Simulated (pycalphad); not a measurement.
CALPHAD calculation (pycalphad, COST 507 light-alloy database (1999)), 1 atm. The database dates from 1999; later assessments differ in places, in temperatures and in the compounds included. Amounts are mole fractions of atoms. Kinetics are ignored, which matters at the lower temperatures.

Q: Give the equilibrium state of Al-2.38Li-17.72Cu (at.%) at 147 °C.

A: fcc, fraction 0.457, with 0.02 Li, 0.01 Cu at.%; ALCULI_TB, fraction 0.296, with 8.0 Li, 32.0 Cu at.%; ALCU_THETA, fraction 0.247, with no Li, 33.3 Cu at.%.

Database names, with the compositions (at.%) that they take in these runs: ALCU_THETA: Al 67 Cu 32; ALCULI_TB: Al 60 Cu 32 Li 8. An entry "none" or "no" means that the model of the phase leaves that element out.
